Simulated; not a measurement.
The program is run on GeAu (P1, 2 atoms in the cell), and the run fails. The aim is a self-consistent single point with DFT, PBE, plane waves, default PAW files.

Cell that was meant: a = 3.5585 Å, b = 3.5585 Å, c = 3.4729 Å, α = 90.00°, β = 90.00°, γ = 120.00°.

Part of the input:

Input for the program:
```yaml
# AuGe2
crystal:
  lattice:
    - [3.558477, 0.000000, 0.000000]
[...]
  atoms:
    - { symbol: Au, position: [0.007357, 0.004527, 0.008414] }
    - { symbol: Ge, position: [0.659310, 0.328806, 0.491586] }
    - { symbol: Ge, position: [0.649316, 0.321978, 0.480401] }
basis:
  ecutwfc: 420.0
kpoints:
```

Log, with long lists cut:

```
SCF iter   1: F=—  HF=-17480.112509 eV  |F-HF|=—  |Δ(HF+E_count)|=         —  Δρ=1.20e1  dr2=6.34e4  ethr=1.77e-3  ⟨swp⟩=93.0  Hψ=191583  notcnv=401  defer=2267
all-band conjugate gradients solve this SCF's bands
preconditioner: auto → Resta (q_TF=auto, 2.826 Å⁻¹)
   [... lines left out ...]
SCF iter  25: F=—  HF=30031.939386 eV  |F-HF|=—  |Δ(HF+E_count)|=   5.03e-9  S|Δr|=    0.00e0  Δρ=3.68e-5  dr2=2.39e-7  ethr=1.43e-9  ⟨swp⟩=1.6  Hψ=2788  notcnv=0
SCF iter  26: F=—  HF=30031.939386 eV  |F-HF|=—  |Δ(HF+E_count)|=   1.69e-8  S|Δr|=    0.00e0  Δρ=2.52e-5  dr2=1.26e-7  ethr=2.13e-10  ⟨swp⟩=11.4  Hψ=18647  notcnv=0
SCF iter  27: F=30031.939386 eV  HF=30031.939386 eV  |F-HF|=4.94e-9  |Δ(HF+E_count)|=   2.61e-8  S|Δr|=    0.00e0  Δρ=1.24e-5  dr2=2.70e-8  ethr=2.13e-10  ⟨swp⟩=5.0  Hψ=10713  notcnv=0
Error: refused after 27 iterations: one_centre_occupation = 2.05e0 (threshold 2.00e0); read on the Ge atom at site 2 (counted from 0), in its partial waves of l = 3. The loop had accepted its state. The figure is how many electrons the atom's PAW partial-wave expansion lays in one spin orbital inside its sphere. Of a state that the partial waves describe, at an atom whose sphere does not reach far into another's, it is at most what a level can hold: about one, and more with the corrected tetrahedra; the threshold leaves room over one. Most likely the run has filled a ghost state, a level that the dataset's projectors bind and the atom lacks (a dataset that is sound under one [...]
```

**Question.** What caused this, and what should be changed?

**Answer.** The fault is one atom entered twice. Two nuclei at or near one point give a huge ion-ion repulsion and overlapping cores, and the electron count is too high as well. To fix it, remove the duplicate atom. The run ended without a result after 27 iterations.

An input that runs soundly differs in these lines (not the only fix; some lines may just follow from the change or write a value another way):
```diff
-# AuGe2
+# GeAu
-    - { symbol: Ge, position: [0.649316, 0.321978, 0.480401] }
```

With that input, the run converged in 6 iterations: free energy E − TS (on the zero of these files) -17443.9395 eV; Fermi level (on the code's own zero) 14.82 eV; pressure 7.05 GPa; largest force (vector length) 0.198 eV/Å (DFT, PBE, plane waves, default PAW files).

On the sound input: the starting cell was generated: these elements placed on a structure prototype, without a prior relaxation; it need not be a known phase or ordering of this composition. Its atoms were displaced at random. With a pressure of about 7 GPa the cell is away from its equilibrium volume at this level. The program's pressure includes its estimate of the finite-basis (Pulay) stress. Without a gap this mesh is coarse (it stands for a supercell whose shortest vector is 17 Å).
